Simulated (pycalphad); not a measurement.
An equivalent pycalphad script:

```python
from pycalphad import Database, equilibrium, calculate, variables as v
import numpy as np
db = Database('COST507.tdb')
comps = ['MG', 'LI', 'AL', 'VA']
phases = ['AL12MG17', 'AL2LI3', 'AL4LI9', 'ALLI', 'ALLIMG_TAU', 'ALMG_BETA', 'ALMG_EPS', 'ALMG_GAMMA', 'BCC_A2', 'FCC_A1', 'HCP_A3', 'LIQUID']
eq = equilibrium(db, comps, phases, {v.X('LI'): 0.1992, v.X('AL'): 0.0046, v.T: np.arange(1050, 349, -25), v.P: 101325, v.N: 1}, output=['HM', 'SM'])
```

CALPHAD calculation (pycalphad, COST 507 light-alloy database (1999)), 1 atm. The database dates from 1999; later assessments differ in places, in temperatures and in the compounds included. Amounts are mole fractions of atoms. Kinetics are ignored, which matters at the lower temperatures.

Results at three of the temperatures:

```
T = 1050.00 K, P = 101325 Pa, N = 1 mol of atoms
G = -56099 J/mol, H = 27497 J/mol, S = 79.62 J/(mol K)  (SER reference)
chemical potentials (J/mol): Mg -53079, Li -67216, Al -97363
phase             fraction      x(Mg)      x(Li)      x(Al)
LIQUID              1.0000     0.7962     0.1992     0.0046
```

```
T = 1000.00 K, P = 101325 Pa, N = 1 mol of atoms
G = -52158 J/mol, H = 25837 J/mol, S = 78.00 J/(mol K)  (SER reference)
chemical potentials (J/mol): Mg -49129, Li -63348, Al -92038
phase             fraction      x(Mg)      x(Li)      x(Al)
LIQUID              1.0000     0.7962     0.1992     0.0046
```

```
T = 800.00 K, P = 101325 Pa, N = 1 mol of atoms
G = -37732 J/mol, H = 12824 J/mol, S = 63.20 J/(mol K)  (SER reference)
chemical potentials (J/mol): Mg -35191, Li -47323, Al -62237
phase             fraction      x(Mg)      x(Li)      x(Al)
HCP_A3              0.6475     0.8248     0.1707     0.0045
BCC_A2              0.3525     0.7437     0.2516     0.0047
```

Changes of the phase set, refined by bisection:

| T (K) | phases above | phases below |
|---|---|---|
| 871.6 | liquid | hcp + liquid |
| 859.9 | hcp + liquid | bcc + hcp + liquid |
| 851.2 | bcc + hcp + liquid | bcc + hcp |
| 543.6 | bcc + hcp | ALLI + bcc + hcp |

Database names, with the compositions (at.%) that they take in these runs: ALLI: Li 50 Al 42 Mg 7. BCC_A2 is bcc; HCP_A3 is hcp.
